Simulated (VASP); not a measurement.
# A VASP study of Ba2NiTeO6 (PBEsol + U): structure first, properties next, part 4 of 5

Aim: relax Ba2NiTeO6, then compute properties on the relaxed cell. The start is a cell from a database of measured crystal structures.

VASP 6.6.1; PBEsol, DFT+U (Ni d 4 eV), spin-polarised from an antiferromagnetic start; plane waves and PAW (Ba_sv, Ni, Te, O).

Still holding for the runs below: The magnetic state follows from one typed start and may not be the lowest.

So far, gap on the k-mesh (eV): step 2 (full relaxation (PBEsol + U)) 2.58. The relaxed cell has a = 5.789, c = 28.511 Å (conventional setting).

## 3. Single point with fields (PBEsol + U) (continued)

ELF of up spins in the ac plane at fractional y = 0.224, with atoms of Ba and Ni and O within 0.2 Å of it. It is the smooth field of the valence electrons, not physical close to the nuclei.

Ten even steps from '_' (0.00) to '@' (0.88), each cell a mean:
```
--++**++::______::++**++--::::::
**%%@@%%==..__..==%%@@%%++::..::
**@@@@##--......--##@@%%**::__..
--****--..........--****--..____
__........______..........______
____......______......__________
..==++==..__....::==++==..______
**%%@@@@**::..::**@@@@%%**..__..
%%@@**##%%==..==%%##**@@%%--__--
%%@@####%%==::++%%####@@%%--__::
==##%%##**==--==**##%%##==..__..
..::----::--==--::----::..::--::
++..__..--++**++--..__::**%%@@%%
@@++..::**%%%%%%**::..**@@@@@@@@
@@##..==@@%%++%%%%==..%%@@%%**%%
@@##..--%%@@##@@%%--..##@@%%##%%
@@==__..++%%%%%%++..__++@@@@@@@@
--..____..::::::..____..==**##**
__________......____________..__
________::++**++::______..::::..
::____..++%%@@%%++..____::==**==
--..__..++@@@@@@++..__..==**##**
--..____--##%%##--____..--**##**
::......__::--::__......::==++==
```
Columns run along a (5.8 Å), rows up along c (10.1 Å). Atoms in or near the plane, at fractional coordinates: Ba at (0.87, 0.38), Ni at (0.41, 0.78), O at (0.15, 0.62), O at (0.61, 0.62), O at (0.39, 0.38).

In this run the pressure is 0.03 GPa, small enough to go on; single stress components reach 0.07 GPa.

## 4. Bands along the symmetry lines (PBEsol + U)

The mesh alone shows little of the dispersion and can miss band extrema, so KPOINTS_OPT adds a path through the symmetry points after the self-consistent cycle.

File INCAR:

```
SYSTEM = Ba2NiTeO6
PREC = Accurate
ENCUT = 520
EDIFF = 1E-06
NELM = 100
ISMEAR = 0
SIGMA = 0.05
LREAL = .FALSE.
ALGO = Normal
GGA = PS
NBANDS = 126
ISPIN = 2
MAGMOM = 0.001 -0.001 -0.007 0.007 1.674 -1.674 0 0 0.049 0.049 0.049 -0.049 -0.049 -0.049 -0.021 -0.021 -0.021 0.021 0.021 0.021
LDAU = .TRUE.
LDAUTYPE = 2
LDAUL = -1 2 -1 -1
LDAUU = 0 4 0 0
LDAUJ = 0 0 0 0
LDAUPRINT = 1
LASPH = .TRUE.
LMAXMIX = 4
LORBIT = 11
LWAVE = .FALSE.
LCHARG = .FALSE.
KPAR = 8
```

File POSCAR:

```
Ba2NiTeO6
1.0
   -2.8944305728      5.0133008111      0.0000000000
    2.8944305728      5.0133008111      0.0000000000
   -2.8944305728     -1.6711002703     -9.5038169931
Ba Ni Te O
4 2 2 12
Direct
    0.2848420372      0.4303159256      0.1454738884
    0.7151579628      0.5696840744      0.8545261116
    0.1256105459      0.7487789083      0.6231683624
    0.8743894541      0.2512210917      0.3768316376
    0.4067849640      0.1864300719      0.7796451079
    0.5932150360      0.8135699281      0.2203548921
    0.5000000000      0.0000000000      0.5000000000
    0.0000000000      0.0000000000      0.0000000000
    0.1514503307      0.2365863411      0.6246230129
    0.6119633282      0.2365863411      0.6246230129
    0.6119633282      0.7760733436      0.6246230129
    0.8485496693      0.7634136589      0.3753769871
    0.3880366718      0.2239266564      0.3753769871
    0.3880366718      0.7634136589      0.3753769871
    0.2751979525      0.9218708170      0.1189395865
    0.8029312305      0.9218708170      0.1189395865
    0.8029312305      0.3941375390      0.1189395865
    0.7248020475      0.0781291830      0.8810604135
    0.1970687695      0.6058624610      0.8810604135
    0.1970687695      0.0781291830      0.8810604135
```

File KPOINTS:

```
Automatic mesh
0
Gamma
6 6 6
0 0 0
```

File KPOINTS_OPT:

```
Line mode
12
Line-mode
Reciprocal
  0.00000000   0.00000000   0.00000000 GAMMA
  0.50000000   0.00000000   0.00000000 L

  0.50000000   0.00000000   0.00000000 L
  0.31272145  -0.37455710   0.18727855 B1

  0.31272145  -0.31272145  -0.18727855 B
  0.00000000   0.00000000  -0.50000000 Z

  0.00000000   0.00000000  -0.50000000 Z
  0.00000000   0.00000000   0.00000000 GAMMA

  0.00000000   0.00000000   0.00000000 GAMMA
  0.34363927  -0.34363927   0.34363927 X

  0.31272145  -0.34363927   0.00000000 Q
  0.00000000  -0.50000000   0.00000000 F

  0.00000000  -0.50000000   0.00000000 F
  0.00000000  -0.46908218  -0.18727855 P1

  0.00000000  -0.46908218  -0.18727855 P1
  0.00000000   0.00000000  -0.50000000 Z

  0.50000000   0.00000000   0.00000000 L
  0.46908218   0.00000000  -0.34363927 P
```

The projector-augmented-wave data sets are Ba_sv, Ni, Te and O (PBE family, release 64).

Command:

```bash
> mpirun -np 8 vasp_std
```

Output:

```text
[banner, memory and clock lines left out]
running    8 mpi-ranks, on    1 nodes
 distrk:  each k-point on    1 cores,    8 groups
 distr:  one band on    1 cores,    1 groups

 POSCAR found type information on POSCAR BaNiTeO
 POSCAR found :  4 types and      20 ions
 [... a notice as in an earlier step ...]

 [... a notice as in an earlier step ...]

 [... a notice as in an earlier step ...]

 LDA part: xc-table for (Slater+PW92), standard interpolation
 POSCAR, INCAR and KPOINTS ok, starting setup
 FFT: planning ... GRIDC
 FFT: planning ... GRID_SOFT
 FFT: planning ... GRID
 WAVECAR not read
 entering main loop
       N       E                     dE             d eps       ncg     rms          rms(c)
DAV:   1     0.135833810392E+04    0.13583E+04   -0.61848E+04 16128   0.115E+03
DAV:   2     0.295737317066E+02   -0.13288E+04   -0.11928E+04 17616   0.318E+02
DAV:   3    -0.134346324078E+03   -0.16392E+03   -0.15516E+03 18484   0.120E+02
DAV:   4    -0.142761333259E+03   -0.84150E+01   -0.82683E+01 20712   0.256E+01
DAV:   5    -0.143026140838E+03   -0.26481E+00   -0.26412E+00 23736   0.463E+00    0.681E+01
DAV:   6    -0.137152273256E+03    0.58739E+01   -0.12292E+02 23564   0.731E+01    0.693E+01
DAV:   7    -0.123498154291E+03    0.13654E+02   -0.52671E+01 21598   0.944E+01    0.151E+01
DAV:   8    -0.125730199876E+03   -0.22320E+01   -0.89574E+00 22864   0.131E+01    0.866E+00
DAV:   9    -0.125608117451E+03    0.12208E+00   -0.96058E-01 22330   0.132E+01    0.510E+00
DAV:  10    -0.125703423119E+03   -0.95306E-01   -0.41548E-01 24288   0.680E+00    0.377E+00
DAV:  11    -0.125709897948E+03   -0.64748E-02   -0.25506E-01 21874   0.410E+00    0.121E+00
DAV:  12    -0.125716579268E+03   -0.66813E-02   -0.16035E-02 23240   0.972E-01    0.335E-01
DAV:  13    -0.125717704505E+03   -0.11252E-02   -0.40510E-03 21960   0.458E-01    0.203E-01
DAV:  14    -0.125718120900E+03   -0.41640E-03   -0.81392E-04 22968   0.179E-01    0.127E-01
DAV:  15    -0.125718228046E+03   -0.10715E-03   -0.26094E-04 21248   0.153E-01    0.497E-02
DAV:  16    -0.125718240950E+03   -0.12903E-04   -0.58686E-05 22656   0.553E-02    0.257E-02
DAV:  17    -0.125718244347E+03   -0.33975E-05   -0.12739E-05 22456   0.206E-02    0.107E-02
DAV:  18    -0.125718245489E+03   -0.11423E-05   -0.21705E-06 16016   0.161E-02    0.487E-03
DAV:  19    -0.125718245713E+03   -0.22391E-06   -0.15388E-06 12216   0.607E-03
   1 F= -.12571825E+03 E0= -.12571825E+03  d E =-.182272E-12  mag=    -0.0000
 Start KPOINTS_OPT (optional k-point list driver)
k-point batch [1-32\108]
       N       E                     dE             ncg
DAV:   1     0.275944538754E+05   -0.50468E+05    16128
DAV:   2    -0.126193916242E+05   -0.40214E+05    17648
DAV:   3    -0.177519008930E+05   -0.51325E+04    18682
DAV:   4    -0.180145541712E+05   -0.26265E+03    20080
DAV:   5    -0.180233043731E+05   -0.87502E+01    23648
DAV:   6    -0.180234246653E+05   -0.12029E+00    19266
DAV:   7    -0.180234295728E+05   -0.49075E-02    23710
DAV:   8    -0.180234297853E+05   -0.21250E-03    16434
DAV:   9    -0.180234297985E+05   -0.13270E-04    14700
DAV:  10    -0.180234297990E+05   -0.50987E-06    12346
[...]
k-point batch [97-108\108]
       N       E                     dE             ncg
DAV:   1     0.574390075786E+05   -0.26723E+05     6048
DAV:   2     0.423604142727E+05   -0.15079E+05     6592
DAV:   3     0.404360726278E+05   -0.19243E+04     7032
DAV:   4     0.403350598963E+05   -0.10101E+03     7656
DAV:   5     0.403320655852E+05   -0.29943E+01     8664
DAV:   6     0.403320140760E+05   -0.51509E-01     7368
DAV:   7     0.403320120216E+05   -0.20544E-02     8682
DAV:   8     0.403320119211E+05   -0.10050E-03     6216
DAV:   9     0.403320119148E+05   -0.63312E-05     5650
DAV:  10     0.403320119145E+05   -0.24649E-06     4784
```

Wall time 12 min (8 MPI ranks of AMD EPYC 9R45, shared host); peak memory 20 GiB.

From OUTCAR (step 4):

```text
The static configuration has the point symmetry D_3d.

 Found     32 irreducible k-points:

   k-points           NKPTS =     32   k-points in BZ     NKDIM =     32   number of bands    NBANDS=    126

   NELECT =     144.0000    total number of electrons

atom =   5  type =  2  l = 2

 onsite density matrix

spin component  1

  0.9891 -0.0000  0.0000 -0.0189 -0.0000
 -0.0000  1.0064 -0.0000 -0.0000 -0.0189
  0.0000 -0.0000  0.9755  0.0000  0.0000
 -0.0189 -0.0000  0.0000  1.0064  0.0000
 -0.0000 -0.0189  0.0000  0.0000  0.9891

spin component  2

  0.7108  0.0000  0.0000  0.3699  0.0000
  0.0000  0.4540 -0.0000  0.0000  0.3699
  0.0000 -0.0000  0.9711 -0.0000  0.0000
  0.3699  0.0000 -0.0000  0.4540 -0.0000
  0.0000  0.3699  0.0000 -0.0000  0.7108

 occupancies and eigenvectors

  o =  0.1909  v =  0.0000  0.0000  0.0000  0.0000  0.0000  0.0000 -0.8148 -0.0000 -0.0000  0.5797      0.0000  0.0000  0.0000  0.0000  0.0000  0.0000  0.0000  0.0000  0.0000  0.0000
  o =  0.1909  v =  0.0000  0.0000  0.0000  0.0000  0.0000 -0.5797  0.0000  0.0000  0.8148  0.0000      0.0000  0.0000  0.0000  0.0000  0.0000  0.0000  0.0000  0.0000  0.0000  0.0000
  o =  0.9711  v =  0.0000  0.0000  0.0000  0.0000  0.0000  0.0000 -0.0000  1.0000 -0.0000 -0.0000      0.0000  0.0000  0.0000  0.0000  0.0000  0.0000  0.0000  0.0000  0.0000  0.0000
  o =  0.9739  v =  0.0000  0.0000  0.0000  0.0000  0.0000 -0.8148  0.0000 -0.0000 -0.5797 -0.0000      0.0000  0.0000  0.0000  0.0000  0.0000  0.0000  0.0000  0.0000  0.0000  0.0000
  o =  0.9739  v =  0.0000  0.0000  0.0000  0.0000  0.0000  0.0000  0.5797  0.0000 -0.0000  0.8148      0.0000  0.0000  0.0000  0.0000  0.0000  0.0000  0.0000  0.0000  0.0000  0.0000
  o =  0.9755  v =  0.0000 -0.0000  1.0000 -0.0000 -0.0000  0.0000  0.0000  0.0000  0.0000  0.0000      0.0000  0.0000  0.0000  0.0000  0.0000  0.0000  0.0000  0.0000  0.0000  0.0000
  o =  0.9770  v = -0.8415 -0.0000  0.0000 -0.5403 -0.0000  0.0000  0.0000  0.0000  0.0000  0.0000      0.0000  0.0000  0.0000  0.0000  0.0000  0.0000  0.0000  0.0000  0.0000  0.0000
  o =  0.9770  v =  0.0000  0.5403  0.0000 -0.0000  0.8415  0.0000  0.0000  0.0000  0.0000  0.0000      0.0000  0.0000  0.0000  0.0000  0.0000  0.0000  0.0000  0.0000  0.0000  0.0000
  o =  1.0185  v =  0.0000 -0.8415  0.0000  0.0000  0.5403  0.0000  0.0000  0.0000  0.0000  0.0000      0.0000  0.0000  0.0000  0.0000  0.0000  0.0000  0.0000  0.0000  0.0000  0.0000
  o =  1.0185  v =  0.5403 -0.0000  0.0000 -0.8415 -0.0000  0.0000  0.0000  0.0000  0.0000  0.0000      0.0000  0.0000  0.0000  0.0000  0.0000  0.0000  0.0000  0.0000  0.0000  0.0000

atom =   6  type =  2  l = 2

 onsite density matrix

spin component  1

spin component  2

 occupancies and eigenvectors

  o =  0.1909  v =  0.0000 -0.8148 -0.0000 -0.0001  0.5797  0.0000  0.0000  0.0000  0.0000  0.0000      0.0000  0.0000  0.0000  0.0000  0.0000  0.0000  0.0000  0.0000  0.0000  0.0000
  o =  0.1909  v =  0.5797  0.0001  0.0000 -0.8148 -0.0000  0.0000  0.0000  0.0000  0.0000  0.0000      0.0000  0.0000  0.0000  0.0000  0.0000  0.0000  0.0000  0.0000  0.0000  0.0000
  o =  0.9711  v =  0.0000  0.0000 -1.0000  0.0000  0.0000  0.0000  0.0000  0.0000  0.0000  0.0000      0.0000  0.0000  0.0000  0.0000  0.0000  0.0000  0.0000  0.0000  0.0000  0.0000
  o =  0.9739  v =  0.8148  0.0000  0.0000  0.5797  0.0000  0.0000  0.0000  0.0000  0.0000  0.0000      0.0000  0.0000  0.0000  0.0000  0.0000  0.0000  0.0000  0.0000  0.0000  0.0000
  o =  0.9739  v = -0.0000  0.5797  0.0000 -0.0000  0.8148  0.0000  0.0000  0.0000  0.0000  0.0000      0.0000  0.0000  0.0000  0.0000  0.0000  0.0000  0.0000  0.0000  0.0000  0.0000
  o =  0.9755  v =  0.0000  0.0000  0.0000  0.0000  0.0000 -0.0000 -0.0000  1.0000 -0.0000 -0.0000      0.0000  0.0000  0.0000  0.0000  0.0000  0.0000  0.0000  0.0000  0.0000  0.0000
  o =  0.9770  v =  0.0000  0.0000  0.0000  0.0000  0.0000  0.8415  0.0000  0.0000  0.5403  0.0000      0.0000  0.0000  0.0000  0.0000  0.0000  0.0000  0.0000  0.0000  0.0000  0.0000
  o =  0.9770  v =  0.0000  0.0000  0.0000  0.0000  0.0000  0.0000 -0.5403 -0.0000  0.0000 -0.8415      0.0000  0.0000  0.0000  0.0000  0.0000  0.0000  0.0000  0.0000  0.0000  0.0000
  o =  1.0185  v =  0.0000  0.0000  0.0000  0.0000  0.0000 -0.0000  0.8415 -0.0000  0.0001 -0.5403      0.0000  0.0000  0.0000  0.0000  0.0000  0.0000  0.0000  0.0000  0.0000  0.0000
  o =  1.0185  v =  0.0000  0.0000  0.0000  0.0000  0.0000 -0.5403 -0.0001  0.0000  0.8415  0.0000      0.0000  0.0000  0.0000  0.0000  0.0000  0.0000  0.0000  0.0000  0.0000  0.0000

 E-fermi :   3.9159

 spin component 1
 k-point     1 :       0.0000    0.0000    0.0000
  band No.  band energies     occupation
    ...
     68       3.4398      1.00000
     69       3.4398      1.00000
     70       3.6188      1.00000
     71       3.6319      1.00000
     72       3.6319      1.00000
     73       6.2992      0.00000
     74       7.0360      0.00000
     75       7.0360      0.00000
     76       7.3738      0.00000
     77       8.9731      0.00000
    ...

 k-point     2 :       0.1667    0.0000    0.0000
  band No.  band energies     occupation
    ...
     68       3.4040      1.00000
     69       3.4513      1.00000
     70       3.4671      1.00000
     71       3.5556      1.00000
     72       3.6424      1.00000
     73       6.4145      0.00000
     74       7.0453      0.00000
     75       7.1005      0.00000
     76       7.5805      0.00000
     77       9.1294      0.00000
    ...

 k-point     3 :       0.3333    0.0000    0.0000
  band No.  band energies     occupation
    ...
     68       3.2445      1.00000
     69       3.4574      1.00000
     70       3.4893      1.00000
     71       3.5682      1.00000
     72       3.6473      1.00000
     73       6.3410      0.00000
     74       7.0569      0.00000
     75       7.4829      0.00000
     76       7.9804      0.00000
     77       9.6395      0.00000
    ...

 k-point     4 :       0.5000    0.0000    0.0000
  band No.  band energies     occupation
    ...
     68       3.2031      1.00000
     69       3.4540      1.00000
     70       3.5120      1.00000
     71       3.5868      1.00000
     72       3.6541      1.00000
     73       6.2848      0.00000
     74       7.0601      0.00000
     75       7.6262      0.00000
     76       8.2477      0.00000
     77      10.0281      0.00000
    ...

  Total       -0.0152785     -0.0152785      0.1061739      0.0000000     -0.0000000      0.0000000
  in kB       -0.0887516     -0.0887516      0.6167560      0.0000000     -0.0000000      0.0000000
  external PRESSURE =       0.1464176 kB  Pullay stress =       0.0000000 kB

 POSITION                                       TOTAL-FORCE (eV/Angst)
 -----------------------------------------------------------------------------------
     -0.00000      3.34220     -1.38256         0.000000     -0.000000      0.004844
     -2.89443      5.01330     -8.12126         0.000000      0.000000     -0.004844
     -0.00000      3.34220     -5.92248         0.000000     -0.000000      0.008109
     -2.89443      5.01330     -3.58134         0.000000      0.000000     -0.008109
     -2.89443      1.67110     -7.40960         0.000000     -0.000000      0.003389
      0.00000      6.68440     -2.09421         0.000000      0.000000     -0.003389
     -2.89443      1.67110     -4.75191         0.000000      0.000000      0.000000
      0.00000      0.00000      0.00000         0.000000      0.000000      0.000000
     -1.56151      0.90154     -5.93630        -0.005643      0.003258      0.002770
     -2.89443      3.21023     -5.93630        -0.000000     -0.006516      0.002770
     -1.33292      5.91484     -5.93630         0.005643      0.003258      0.002770
     -1.33292      7.45396     -3.56751         0.005643     -0.003258     -0.002770
     -1.56151      2.44066     -3.56751        -0.005643     -0.003258     -0.002770
      0.00000      5.14527     -3.56751         0.000000      0.006516     -0.002770
      1.52749      5.80251     -1.13038        -0.007285      0.004206      0.004530
     -0.00000      8.44819     -1.13038         0.000000     -0.008411      0.004530
     -1.52749      5.80251     -1.13038         0.007285      0.004206      0.004530
     -4.42192      2.55300     -8.37344         0.007285     -0.004206     -0.004530
     -1.36694      2.55300     -8.37344        -0.007285     -0.004206     -0.004530
     -2.89443     -0.09269     -8.37344        -0.000000      0.008411     -0.004530
 -----------------------------------------------------------------------------------
    total drift:                                0.000000     -0.000000     -0.000000

  FREE ENERGIE OF THE ION-ELECTRON SYSTEM (eV)
  ---------------------------------------------------
  free  energy   TOTEN  =      -125.7182457132 eV

  energy  without entropy=     -125.7182457132  energy(sigma->0) =     -125.71824571

 total charge
# of ion       s       p       d       tot
------------------------------------------
    1        1.994   5.620   0.257   7.871
    2        1.994   5.620   0.257   7.871
    3        1.997   5.622   0.272   7.891
    4        1.997   5.622   0.272   7.891
    5        0.347   0.447   8.240   9.033
    6        0.347   0.447   8.240   9.033
    7        1.213   1.629   0.545   3.387
    8        1.201   1.563   0.520   3.285
    9        1.570   3.431   0.000   5.001
   10        1.570   3.431   0.000   5.001
   11        1.570   3.431   0.000   5.001
   12        1.570   3.431   0.000   5.001
   13        1.570   3.431   0.000   5.001
   14        1.570   3.431   0.000   5.001
   15        1.558   3.460   0.000   5.018
   16        1.558   3.460   0.000   5.018
   17        1.558   3.460   0.000   5.018
   18        1.558   3.460   0.000   5.018
   19        1.558   3.460   0.000   5.018
   20        1.558   3.460   0.000   5.018
--------------------------------------------------
tot         29.857  67.919  18.602 116.378

 magnetization (x)
# of ion       s       p       d       tot
------------------------------------------
    1        0.000   0.000   0.001   0.001
    2       -0.000  -0.000  -0.001  -0.001
    3       -0.000  -0.001  -0.005  -0.007
    4        0.000   0.001   0.005   0.007
    5        0.005   0.004   1.665   1.674
    6       -0.005  -0.004  -1.665  -1.674
    7        0.000   0.000   0.000   0.000
    8        0.000   0.000   0.000   0.000
    9        0.003   0.046   0.000   0.049
   10        0.003   0.046   0.000   0.049
   11        0.003   0.046   0.000   0.049
   12       -0.003  -0.046   0.000  -0.049
   13       -0.003  -0.046   0.000  -0.049
   14       -0.003  -0.046   0.000  -0.049
   15       -0.006  -0.015   0.000  -0.021
   16       -0.006  -0.015   0.000  -0.021
   17       -0.006  -0.015   0.000  -0.021
   18        0.006   0.015   0.000   0.021
   19        0.006   0.015   0.000   0.021
   20        0.006   0.015   0.000   0.021
--------------------------------------------------
tot         -0.000  -0.000   0.000  -0.000

[... 7 parts as in an earlier step ...]

[... 4 further parts left out ...]
```

Spin-orbit coupling is off here; it can split and shift levels that hold much weight on Ba and Te by tenths of an eV or more. The cell is typed on its shortest vectors, so the axes of tensors and the coordinates of k-points follow the printed cell and not the standard setting.

This step gave:

```yaml
scf_cycles: 19
bands: 126
fermi_energy: 3.916 eV
pressure: 0.01464 GPa
least_gap_on_mesh_and_path: 2.582 eV
least_direct_gap_on_mesh_and_path: 2.588 eV
```

(Continued in part 5 of 5.)

[Lines on the potential files, build, host, timing and source positions are cut from VASP's logs without a mark.]

[Logs are printed without paths, hosts, clocks, repeated set-up lines and the standing remarks that a program may print on its own settings, such as how far it seeks lower states.]

[Hosts, paths, dates, database ids (printed as entryN), source tags and the programs' standing remarks are cut or masked in the printed files.]

[A measured line is paired with the nearest computed mode of its activity, which favours agreement.]

[In band tables of VASP the shares of atoms and orbitals are scaled to a sum of 1 inside the atoms' spheres.]
